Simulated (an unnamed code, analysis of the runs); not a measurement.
# Conductance against length: 1,4-phenylene with methyl sulfide ends, between Au (111) faces with adatoms, and longer members, part 3 of 4

Aim: the decay constant of the conductance with molecular length.

unnamed code; DFT PBE, plane waves, PAW; relaxation of a junction, electrodes held but for their tips (the session's first sound run).

So far, conductance of the junction (G₀): step 3 (transmission between the leads, 94 atoms, molecule …) 0.0364.

### Step 6. The open system, 104 atoms, molecule oligophenyl 2, methyl sulfide ends, units 2

This step: DFT PBE, plane waves, PAW; transmission of a junction between electrodes (unnamed code).

The transmission is computed for this geometry in the same way.

Contents of input.yaml:

```yaml
crystal:
  lattice:
    - [8.8246926292, 0.0, 0.0]
    - [4.4123463146, 7.6424079975, 0.0]
    - [0.0, 0.0, 34.0410326816]
  atoms:
    - { symbol: Au, position: [0.722222222, 0.722222222, 0.0] }
    - { symbol: Au, position: [0.722222222, 0.055555556, 0.0] }
    - { symbol: Au, position: [0.722222222, 0.388888889, 0.0] }
    - { symbol: Au, position: [0.055555556, 0.722222222, 0.0] }
    - { symbol: Au, position: [0.055555556, 0.055555556, 0.0] }
    - { symbol: Au, position: [0.055555556, 0.388888889, 0.0] }
    - { symbol: Au, position: [0.388888889, 0.722222222, 0.0] }
    - { symbol: Au, position: [0.388888889, 0.055555556, 0.0] }
    - { symbol: Au, position: [0.388888889, 0.388888889, 0.0] }
    - { symbol: Au, position: [0.833333333, 0.833333333, 0.070555354] }
    - { symbol: Au, position: [0.833333333, 0.166666667, 0.070555354] }
    - { symbol: Au, position: [0.833333333, 0.5, 0.070555354] }
    - { symbol: Au, position: [0.166666667, 0.833333333, 0.070555354] }
    - { symbol: Au, position: [0.166666667, 0.166666667, 0.070555354] }
    - { symbol: Au, position: [0.166666667, 0.5, 0.070555354] }
    - { symbol: Au, position: [0.5, 0.833333333, 0.070555354] }
    - { symbol: Au, position: [0.5, 0.166666667, 0.070555354] }
    - { symbol: Au, position: [0.5, 0.5, 0.070555354] }
    - { symbol: Au, position: [0.944444444, 0.944444444, 0.141110708] }
    - { symbol: Au, position: [0.944444444, 0.277777778, 0.141110708] }
    - { symbol: Au, position: [0.944444444, 0.611111111, 0.141110708] }
    - { symbol: Au, position: [0.277777778, 0.944444444, 0.141110708] }
    - { symbol: Au, position: [0.277777778, 0.277777778, 0.141110708] }
    - { symbol: Au, position: [0.277777778, 0.611111111, 0.141110708] }
    - { symbol: Au, position: [0.611111111, 0.944444444, 0.141110708] }
    - { symbol: Au, position: [0.611111111, 0.277777778, 0.141110708] }
    - { symbol: Au, position: [0.611111111, 0.611111111, 0.141110708] }
    - { symbol: Au, position: [0.055555556, 0.055555556, 0.211666063] }
    - { symbol: Au, position: [0.055555556, 0.388888889, 0.211666063] }
    - { symbol: Au, position: [0.055555556, 0.722222222, 0.211666063] }
[... 68 atom lines left out ...]
    - { symbol: Au, position: [0.944444444, 0.611111111, 0.929444646] }
    - { symbol: Au, position: [0.944444444, 0.944444444, 0.929444646] }
    - { symbol: Au, position: [0.944444444, 0.277777778, 0.929444646] }
    - { symbol: Au, position: [0.277777778, 0.611111111, 0.929444646] }
    - { symbol: Au, position: [0.277777778, 0.944444444, 0.929444646] }
    - { symbol: Au, position: [0.277777778, 0.277777778, 0.929444646] }
kpoints:
  mp_grid: { grid: [4, 4, 1] }
scf:
  occupations: { method: fermi_dirac, width: 0.1 }
hamiltonian:
  xc: pbe
output:
  transmission: { leads: [[95, 0]], e_range: [-0.7, 0.7], de: 0.035, kmesh: [4, 4] }
  dos: { projected: true, e_range: [-5, 4] }
  write_potential: true
  write_density: true
  volumetric_format: npy
```

Atom lines that are left out differ too.

Command:

```bash
> dft run input.yaml --threads 16 --pin off --max-ram 61440MiB --backend cuda --events-out ev --progress --plain --runs-dir out --max-vram 78GiB
```

Numbers of over 12 decimals in the logs are rounded to 6 here.

What it wrote:

```text
[...]
Crystal: 104 atoms, lattice volume = 2295.792 Å³
Basis set: ecut = 420 eV, 44831 PW (Γ)
Bands: 893, of which v1, the nominal top of the filled ones, is band 744 counted from 1 (743 counted from 0)
Symmetry: 1 space group operations
[...]
k-points: 10 of 16 (time reversal used)
[...]
transmission: 459 of 510 steps passed
[...]
SCF converged after 10 iterations
[...]
--- Transmission ---
  basis      : 595 plane waves across, 51 finite elements along
  points     : 10, standing for a mesh of 4 x 4
  on the GPU : 10 of these points
[...]
filled         : 0.5 meV under the level at which it is neutral
    channels       : 7.687500e0 a spin
[...]
junction   : crystal 0 to crystal 0, -0.50 to 31.14 Å
    transmission   : 1.033422e-3 a spin
[...]
resistance     : 8.3518e0 Ω µm² beyond half of each lead's own
```

Elapsed: 4.3 min, on 1 × NVIDIA GB200 with 16 threads of Arm Neoverse V2, shared host; peak memory 19 GiB.

Table of transmission, one spin by energy, zero at the Fermi level:

```csv
energy (eV),"transmission, one spin"
-0.700,5.3e-4
-0.665,5.3e-4
-0.595,5.3e-4
-0.560,5.3e-4
-0.490,5.6e-4
-0.455,5.9e-4
-0.420,6.3e-4
-0.350,6.6e-4
-0.315,6.8e-4
-0.280,7.0e-4
-0.210,7.6e-4
-0.175,7.9e-4
-0.105,8.7e-4
-0.070,9.1e-4
-0.035,9.7e-4
0.000,0.00103
0.035,0.00111
0.070,0.00118
0.105,0.00130
0.175,0.00159
0.210,0.00188
0.280,0.00210
0.315,0.00200
0.350,0.00200
0.420,0.00222
0.455,0.00243
0.490,0.00269
0.560,0.00350
0.595,0.00407
0.665,0.00579
0.700,0.00703
```

The conductance is 0.00104 G₀. The conductance is 0.029 times that of the last run that gave one. The lead's Hamiltonian steps by 30.4 meV, which the program calls too much for a lead. The largest term of the program's error estimate is 48 %, from band edges of the leads and from resonances.

### Step 7. Conductance and thermopower from T(E), 104 atoms

This step: Landauer integrals over the computed T(E), interpolated linearly between its energies (analysis of the runs above).

The thermopower is -14.3 μV/K. The Lorenz ratio is 1.02, where the Wiedemann-Franz law gives 1. These values rest on a semilocal level alignment and on the mesh across the current. Moving the level by up to 0.1 eV either way gives -20 to -11 μV/K.

### Step 8. Relaxation of the scattering region, 114 atoms, molecule oligophenyl 3, methyl sulfide ends, units 3

This step: DFT PBE, plane waves, PAW; relaxation of a junction, electrodes held but for their tips (unnamed code).

System of this step: para-terphenylene with methyl sulfide ends, between Au (111) faces with adatoms. The cell holds 114 atoms: 74 Au, 2 S, 20 C and 18 H. Cell: a = 8.825 Å, b = 8.825 Å, c = 38.341 Å, α = 90.0°, β = 90.0°, γ = 60.0°. Electrodes: Au (111) 3x3 face with an adatom; the apex atoms were set 17.061 Å apart; the free molecule is CSc1ccc(-c2ccc(-c3ccc(SC)cc3)cc2)cc1. Regions: lower lead, 37 atoms (37 Au); bridge, 40 atoms (2 S, 20 C and 18 H); upper lead, 37 atoms (37 Au). The structure is stacked along c, and the current runs across the ab planes.

The bridge and the electrodes' tips relax, while 72 atoms stay at the lead's spacing, so that the ends still repeat as a lead.

Contents of input.yaml:

```yaml
crystal:
  lattice:
    - [8.8246926292, 0.0, 0.0]
    - [4.4123463146, 7.6424079975, 0.0]
    - [0.0, 0.0, 38.3410760818]
  atoms:
    - { symbol: Au, position: [0.722222222, 0.722222222, 0.0] }
    - { symbol: Au, position: [0.722222222, 0.055555556, 0.0] }
    - { symbol: Au, position: [0.722222222, 0.388888889, 0.0] }
    - { symbol: Au, position: [0.055555556, 0.722222222, 0.0] }
    - { symbol: Au, position: [0.055555556, 0.055555556, 0.0] }
    - { symbol: Au, position: [0.055555556, 0.388888889, 0.0] }
    - { symbol: Au, position: [0.388888889, 0.722222222, 0.0] }
    - { symbol: Au, position: [0.388888889, 0.055555556, 0.0] }
    - { symbol: Au, position: [0.388888889, 0.388888889, 0.0] }
    - { symbol: Au, position: [0.833333333, 0.833333333, 0.062642402] }
    - { symbol: Au, position: [0.833333333, 0.166666667, 0.062642402] }
    - { symbol: Au, position: [0.833333333, 0.5, 0.062642402] }
    - { symbol: Au, position: [0.166666667, 0.833333333, 0.062642402] }
    - { symbol: Au, position: [0.166666667, 0.166666667, 0.062642402] }
    - { symbol: Au, position: [0.166666667, 0.5, 0.062642402] }
    - { symbol: Au, position: [0.5, 0.833333333, 0.062642402] }
    - { symbol: Au, position: [0.5, 0.166666667, 0.062642402] }
    - { symbol: Au, position: [0.5, 0.5, 0.062642402] }
    - { symbol: Au, position: [0.944444444, 0.944444444, 0.125284805] }
    - { symbol: Au, position: [0.944444444, 0.277777778, 0.125284805] }
    - { symbol: Au, position: [0.944444444, 0.611111111, 0.125284805] }
    - { symbol: Au, position: [0.277777778, 0.944444444, 0.125284805] }
    - { symbol: Au, position: [0.277777778, 0.277777778, 0.125284805] }
    - { symbol: Au, position: [0.277777778, 0.611111111, 0.125284805] }
    - { symbol: Au, position: [0.611111111, 0.944444444, 0.125284805] }
    - { symbol: Au, position: [0.611111111, 0.277777778, 0.125284805] }
    - { symbol: Au, position: [0.611111111, 0.611111111, 0.125284805] }
    - { symbol: Au, position: [0.055555556, 0.055555556, 0.187927207] }
    - { symbol: Au, position: [0.055555556, 0.388888889, 0.187927207] }
    - { symbol: Au, position: [0.055555556, 0.722222222, 0.187927207] }
[... 78 atom lines left out ...]
    - { symbol: Au, position: [0.944444444, 0.611111111, 0.937357598] }
    - { symbol: Au, position: [0.944444444, 0.944444444, 0.937357598] }
    - { symbol: Au, position: [0.944444444, 0.277777778, 0.937357598] }
    - { symbol: Au, position: [0.277777778, 0.611111111, 0.937357598] }
    - { symbol: Au, position: [0.277777778, 0.944444444, 0.937357598] }
    - { symbol: Au, position: [0.277777778, 0.277777778, 0.937357598] }
kpoints:
  mp_grid: { grid: [2, 2, 1] }
scf:
  occupations: { method: fermi_dirac, width: 0.1 }
hamiltonian:
  xc: pbe
relax:
  constraints:
    - { sites: [0, 1, 2, 3, 4, 5, 6, 7, 8, 9, 10, 11, 12, 13, 14, 15, 16, 17, 18, 19, 20, 21, 22, 23, 24, 25, 26, 27, 28, 29, 30, 31, 32, 33, 34, 35, 78, 79, 80, 81, 82, 83, 84, 85, 86, 87, 88, 89, 90, 91, 92, 93, 94, 95, 96, 97, 98, 99, 100, 101, 102, 103, 104, 105, 106, 107, 108, 109, 110, 111, 112, 113] }
  f_tol: 0.05
  max_steps: 35
```

What it wrote:

```text
[...]
SCF 1 converged in 7 iterations: F = -980150.703111 eV  dr2 = 3.49e-5
[...]
SCF 2 converged in 6 iterations: F = -980150.822917 eV  dr2 = 1.23e-5
[...]
SCF 3 converged in 6 iterations: F = -980150.910011 eV  dr2 = 7.69e-6
[...]
SCF 4 converged in 8 iterations: F = -980150.932861 eV  dr2 = 3.01e-8
[...]
SCF 5 converged in 8 iterations: F = -980150.933526 eV  dr2 = 8.70e-8
[...]
- { symbol: Au, position: [0.277778, 0.944444, 0.749430] }
    - { symbol: Au, position: [0.611111, 0.277777778, 0.749430] }
    - { symbol: Au, position: [0.611111111, 0.611111111, 0.749430] }
    - { symbol: Au, position: [0.611111, 0.944444, 0.749430] }
    - { symbol: Au, position: [0.944444, 0.277777778, 0.749430] }
[...]
- { symbol: Au, position: [0.944444, 0.277777778, 0.937358] }
    - { symbol: Au, position: [0.277778, 0.611111111, 0.937358] }
    - { symbol: Au, position: [0.277778, 0.944444, 0.937358] }
    - { symbol: Au, position: [0.277778, 0.277777778, 0.937358] }
[key lines of the parts left out:]
SCF converged after 7 iterations
```

Elapsed: 19 s, on 1 × NVIDIA GB200 with 16 threads; peak memory 2 GiB.

Step by step:

```csv
step,energy less that of the first step (eV),largest force component (eV/Å)
1,0.0000,0.6727
2,-0.1198,0.7593
3,-0.2069,0.1257
4,-0.2297,0.0787
5,-0.2304,0.2092
6,-0.2438,0.0648
7,-0.2451,0.0323
```

The atoms that moved most (Å):

```csv
atom,dx,dy,dz,length
H68,-0.265,-0.213,0.136,0.366
H70,0.265,0.213,-0.136,0.366
H67,-0.231,-0.228,0.100,0.339
H69,0.231,0.228,-0.100,0.339
H74,-0.248,0.021,0.009,0.249
H64,0.248,-0.021,-0.009,0.249
C48,-0.159,-0.135,0.064,0.218
C51,0.159,0.135,-0.064,0.218
```

The largest force component on a free atom ends at 0.032 eV/Å, under the limit of 0.05. The apex atoms end 17.22 Å apart, and their nearest bridge atoms lie at 2.42 Å (Au–S) and 2.42 Å (Au–S).

### Step 9. Transmission between the leads, 114 atoms, molecule oligophenyl 3, methyl sulfide ends, units 3

This step: DFT PBE, plane waves, PAW; transmission of a junction between electrodes (unnamed code).

The transmission is computed for this geometry in the same way.

Contents of input.yaml:

```yaml
crystal:
  lattice:
    - [8.8246926292, 0.0, 0.0]
    - [4.4123463146, 7.6424079975, 0.0]
    - [0.0, 0.0, 38.3410760818]
  atoms:
    - { symbol: Au, position: [0.722222222, 0.722222222, 9.4e-09] }
    - { symbol: Au, position: [0.722222222, 0.055555556, 9.4e-09] }
    - { symbol: Au, position: [0.722222222, 0.388888889, 9.4e-09] }
    - { symbol: Au, position: [0.055555556, 0.722222222, 9.4e-09] }
    - { symbol: Au, position: [0.055555556, 0.055555556, 9.4e-09] }
    - { symbol: Au, position: [0.055555556, 0.388888889, 9.4e-09] }
    - { symbol: Au, position: [0.388888889, 0.722222222, 9.4e-09] }
    - { symbol: Au, position: [0.388888889, 0.055555556, 9.4e-09] }
    - { symbol: Au, position: [0.388888889, 0.388888889, 9.4e-09] }
    - { symbol: Au, position: [0.833333333, 0.833333333, 0.0626424119] }
    - { symbol: Au, position: [0.833333333, 0.166666667, 0.0626424119] }
    - { symbol: Au, position: [0.833333333, 0.5, 0.0626424119] }
    - { symbol: Au, position: [0.166666667, 0.833333333, 0.0626424119] }
    - { symbol: Au, position: [0.166666667, 0.166666667, 0.0626424119] }
    - { symbol: Au, position: [0.166666667, 0.5, 0.0626424119] }
    - { symbol: Au, position: [0.5, 0.833333333, 0.0626424119] }
    - { symbol: Au, position: [0.5, 0.166666667, 0.0626424119] }
    - { symbol: Au, position: [0.5, 0.5, 0.0626424119] }
    - { symbol: Au, position: [0.944444444, 0.944444444, 0.1252848144] }
    - { symbol: Au, position: [0.944444444, 0.277777778, 0.1252848144] }
    - { symbol: Au, position: [0.944444444, 0.611111111, 0.1252848144] }
    - { symbol: Au, position: [0.277777778, 0.944444444, 0.1252848144] }
    - { symbol: Au, position: [0.277777778, 0.277777778, 0.1252848144] }
    - { symbol: Au, position: [0.277777778, 0.611111111, 0.1252848144] }
    - { symbol: Au, position: [0.611111111, 0.944444444, 0.1252848144] }
    - { symbol: Au, position: [0.611111111, 0.277777778, 0.1252848144] }
    - { symbol: Au, position: [0.611111111, 0.611111111, 0.1252848144] }
    - { symbol: Au, position: [0.055555556, 0.055555556, 0.1879272169] }
    - { symbol: Au, position: [0.055555556, 0.388888889, 0.1879272169] }
    - { symbol: Au, position: [0.055555556, 0.722222222, 0.1879272169] }
[... 78 atom lines left out ...]
    - { symbol: Au, position: [0.944444444, 0.611111111, 0.9373576074] }
    - { symbol: Au, position: [0.944444444, 0.944444444, 0.9373576074] }
    - { symbol: Au, position: [0.944444444, 0.277777778, 0.9373576074] }
    - { symbol: Au, position: [0.277777778, 0.611111111, 0.9373576074] }
    - { symbol: Au, position: [0.277777778, 0.944444444, 0.9373576074] }
    - { symbol: Au, position: [0.277777778, 0.277777778, 0.9373576074] }
kpoints:
  mp_grid: { grid: [4, 4, 1] }
scf:
  occupations: { method: fermi_dirac, width: 0.1 }
hamiltonian:
  xc: pbe
output:
  transmission: { leads: [[105, 0]], e_range: [-0.7, 0.7], de: 0.035, kmesh: [4, 4] }
  dos: { projected: true, e_range: [-5, 4] }
  write_potential: true
  write_density: true
  volumetric_format: npy
```

What it wrote:

```text
[...]
Crystal: 114 atoms, lattice volume = 2585.795 Å³
Basis set: ecut = 420 eV, 50523 PW (Γ)
Bands: 910, of which v1, the nominal top of the filled ones, is band 758 counted from 1 (757 counted from 0)
Symmetry: 2 space group operations
[...]
k-points: 10 of 16
[...]
transmission: 513 of 570 steps passed
[...]
SCF converged after 10 iterations
[...]
--- Transmission ---
  basis      : 595 plane waves across, 57 finite elements along
  points     : 10, standing for a mesh of 4 x 4
  on the GPU : 10 of these points
[...]
filled         : 0.3 meV under the level at which it is neutral
    channels       : 7.687500e0 a spin
[...]
junction   : crystal 0 to crystal 0, -0.50 to 35.44 Å
    transmission   : 1.877865e-3 a spin
[...]
resistance     : 4.5501e0 Ω µm² beyond half of each lead's own
```

Elapsed: 4.7 min, on 1 × NVIDIA GB200 with 16 threads; peak memory 20 GiB; 32 min of CPU time.

(Part 3 of 4 ends here.)

[Logs are printed without paths, hosts, clocks, repeated set-up lines and the standing remarks that a program may print on its own settings, such as how far it seeks lower states.]

[Hosts, paths, dates, database ids (printed as entryN), source tags and the programs' standing remarks are cut or masked in the printed files.]
